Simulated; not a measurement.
The program is run on a (001) slab of La(SbPd)2 (parent structure as set up here; 10 atoms in the cell), and the run fails. The aim is a self-consistent single point with DFT, PBE, plane waves, default PAW files.

Cell that was meant: a = 4.4866 Å, b = 4.4866 Å, c = 22.6672 Å, α = 90.00°, β = 90.00°, γ = 90.00°.

Part of the input:

```yaml
  occupations:
    method: fermi_dirac
    width: 0.1 eV
  max_iter: 2
output:
  forces: true
  eigenvalues: true
```

The program printed (abridged):

```
SCF iter   1: F=—  HF=-66332.551556 eV  |F-HF|=—  |Δ(HF+E_count)|=         —  Δρ=1.26e-2  dr2=3.45e1  ethr=1.77e-3  ⟨swp⟩=7.8  Hψ=5587  notcnv=0
all-band conjugate gradients solve this SCF's bands
preconditioner: auto → LDOS
SCF iter   2: F=—  HF=-66332.335134 eV  |F-HF|=—  |Δ(HF+E_count)|=   2.16e-1  Δρ=4.33e-2  dr2=4.77e1  ethr=1.77e-3  ⟨swp⟩=7.8  Hψ=4679  notcnv=0
Error: did not converge after 2 iterations: dr2 = 4.77e1 (threshold 1.00e-7), under the density mixer `msr1`, which `scf.mixing.algorithm: auto` chose by the deck's other keys (type `scf.mixing.algorithm: msr1` to keep it); raise `scf.max_iter`, which need not help a stalled SCF, or adjust the mixing (`scf.mixing`) or, under a smearing, its width (`scf.occupations.width`, in either direction: another width is another result); this SCF holds its density and magnetisation to the symmetry operations that it keeps, and cannot end on a state that breaks one of them: if the state sought breaks one, re-run with `crystal.symmetry.detect: false`, without `crystal.symmetry.time_reversal: [...]
```

Task: Diagnose the run.

Result: The fault is an iteration limit that is too low. The loop is cut before its threshold is met, so whatever is printed at the end is not self-consistent. To fix it, raise the limit, or leave it to the default. The run ended unconverged after 2 iterations.

The sound input it was made from differs as follows (other fixes are possible):
```diff
-  max_iter: 2
```

With that input, the run converged in 13 iterations: free energy E − TS (on the zero of these files) -66331.9527 eV; Fermi level (on the code's own zero) 5.59 eV; pressure averaged over the cell with its vacuum -4.98 GPa; largest force (vector length) 1.786 eV/Å (DFT, PBE, plane waves, default PAW files).

On the sound input: the starting cell was generated: these elements placed on a structure prototype, without a prior relaxation; it need not be a known phase or ordering of this composition. The slab is cut from that crystal, and its faces are unrelaxed. Its lattice was rescaled in the plane by a random factor within 2.5 % of one. Spin-orbit coupling is off. Spin polarisation is off. The two faces of this cut differ, and no dipole correction was used. Forces in this geometry exceed 1 eV/Å.

Keys are those of the program.
